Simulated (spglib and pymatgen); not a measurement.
Zr6Ga2Fe: hexagonal, a = 7.8466 Å, b = 7.8466 Å, c = 3.3540 Å, α = 90.00°, β = 90.00°, γ = 120.00°.

Question: Compute d for (-1 3 0) and (2 3 -1) and their interplanar angle.

Answer: d(-1 3 0) = 2.568 Å, d(2 3 -1) = 1.414 Å, angle between normals 48.1°; both lie in the zone [-3 -1 -9].

Question: Give the spacings of the planes (211) and (-1 3 1) and the angle between them.

Answer: d(211) = 2.039 Å, d(-1 3 1) = 2.039 Å, angle between normals 46.8°; both lie in the zone [-2 -3 7].

Question: Give the spacings of the planes (-2 3 1) and (0 3 -1) and the angle between them.

Answer: d(-2 3 1) = 2.039 Å, d(0 3 -1) = 1.877 Å, angle between normals 81.0°; both lie in the zone [-3 -1 -3].

The structure is the DFT-relaxed one (GGA, GGA+U or r2SCAN) of Materials Project entry mp-1080526. Worked out with spglib and pymatgen to 0.01 Å.
